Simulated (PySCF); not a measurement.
Constitutional and geometric isomers with formula C2H3NO. Isolated molecules, 0 K electronic values unless said otherwise. One relaxed conformer stands for each flexible species; it need not be the lowest. Strings in code marks are SMILES.

Quantity: electronic energy of isomers of C2H3NO relative to `[H]/N=C/C=O` (N–C–C–O torsion 180°), in kcal/mol.

Case: `NC=C=O`. Geometry of `C(=C=O)N` (neutral, multiplicity 1, Å):

```xyz
7

N     -1.1511     0.0016    -0.0445
C      0.1698     0.5621    -0.0277
C      1.2370    -0.2050     0.0603
O      2.1573    -0.9106     0.1389
H     -1.3915    -0.4909     0.8049
H     -1.3281    -0.5910    -0.8441
H      0.3066     1.6339    -0.0877
```

**Question.** What electronic energy of isomers of C2H3NO relative to `[H]/N=C/C=O` (N–C–C–O torsion 180°) does M06-2X/6-31G* // B3LYP-D3(BJ)/def2-TZVP (PySCF) give?

**Answer.** 8.95 kcal/mol.
